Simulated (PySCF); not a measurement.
Gas-phase reaction: 2 SiH2F → 2 SiH2 + F2

Method: PySCF energies plus ideal-gas RRHO corrections (1 bar). † marks an energy on the PBE0/def2-TZVP geometry and frequencies; other levels use their own. Open shells (unrestricted): SiH2F (multiplicity 2); the rest are closed-shell singlets. B3LYP is the form with VWN-RPA correlation. SiH2F: computed as isolated molecules; such fragments, hydroxides, amides, oligomers or adducts are transient or little studied in the gas. The harmonic model lacks anharmonicity and excited electronic states, which grow with temperature; levels with a mode under 35 cm⁻¹ are left out.

```tsv
level	ΔE electronic, kJ	ΔH°(298 K), kJ	ΔS°(298 K), J/K	ΔG°(1000 K), kJ
B3LYP/def2-TZVP†	906	890	117	771
M06-2X/def2-TZVP†	944	928	117	809
PBE/def2-SVP	854	837	117	719
PBE0/def2-TZVP	933	916	117	797
LDA/def2-TZVP†	932	915	117	797
ωB97M-V/def2-TZVP†	892	875	117	756
```
ΔH° is lowest at PBE/def2-SVP and highest at M06-2X/def2-TZVP†. No reference value is set beside these.
